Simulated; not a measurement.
# Co₃Si in Fm-3m

Space group Fm-3m (No. 225); a = 5.541 Å, b = 5.541 Å, c = 5.541 Å, α = 90.00°, β = 90.00°, γ = 90.00°

```
atom  site  symmetry       x       y       z
----  ----  --------  ------  ------  ------
Si      4a      m-3m  0.0000  0.0000  0.0000
Co      4b      m-3m  0.5000  0.5000  0.5000
Co      8c      -43m  0.2500  0.2500  0.2500
```

All Co atoms are moved by 0.15 Å along [110], the rest is kept.

Which space group has the crystal after this change?

Orthorhombic, point group mm2 (order 4, from 48), Pearson symbol oI8. (No energy is implied.) Sites in one of the equivalent settings:

Space group Imm2 (No. 44); a = 3.9184 Å, b = 5.5414 Å, c = 3.9184 Å, α = 90.00°, β = 90.00°, γ = 90.00°

```
atom  site  symmetry       x       y       z
----  ----  --------  ------  ------  ------
Si      2a       mm2  0.0000  0.0000  0.0000
Co      2b       mm2  0.0000  0.5000  0.0383
Co      4d       m..  0.0000  0.2500  0.5383
```

Relaxed structure: r2SCAN, magnetic, in a state not proven the lowest, no dispersion term. The cell is a decorated prototype, which may or may not be a known phase. Worked out with spglib and pymatgen to 0.01 Å.
